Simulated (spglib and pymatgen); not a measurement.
## HfGeRu: one structure

This cell was written in a non-standard basis with a shifted origin.

```yaml
crystal:
  lattice:
    - [10.05528, -5.80542, 0.00000]
    - [-6.70352, 0.00000, 0.00000]
    - [6.70352, 0.00000, -3.73345]
  atoms:
    - { symbol: Ge, position: [0.95335, 0.09644, 0.88956] }
    - { symbol: Ge, position: [0.28668, 0.59644, 0.38956] }
    - { symbol: Ge, position: [0.62001, 0.09644, 0.88956] }
    - { symbol: Hf, position: [0.87082, 0.18058, 0.38956] }
    - { symbol: Hf, position: [0.28668, 0.18058, 0.38956] }
    - { symbol: Hf, position: [0.70254, 0.42816, 0.38956] }
    - { symbol: Ru, position: [0.28668, 0.34272, 0.88956] }
    - { symbol: Ru, position: [0.04040, 0.60388, 0.88956] }
    - { symbol: Ru, position: [0.53296, 0.34272, 0.88956] }
```

Question: Find the space group, the conventional cell and the occupied Wyckoff positions.

Answer: Hexagonal, point group -6m2, Pearson symbol hP9; the primitive cell holds 9 atoms. Sites, in one of the equivalent choices of origin:

Space group P-62m (No. 189); a = b = 6.704 Å, c = 3.733 Å, α = β = 90.00°, γ = 120.00°

```
atom  site  symmetry       x       y       z
----  ----  --------  ------  ------  ------
Hf      3g       m2m  0.5841  0.5841  0.5000
Ge      2c      -6..  0.3333  0.6667  0.0000
Ge      1b      -62m  0.0000  0.0000  0.5000
Ru      3f       m2m  0.2463  0.2463  0.0000
```

Coordinates from mp-1080489 of the Materials Project (computed, not measured). (spglib and pymatgen; tolerance 0.01 Å.)
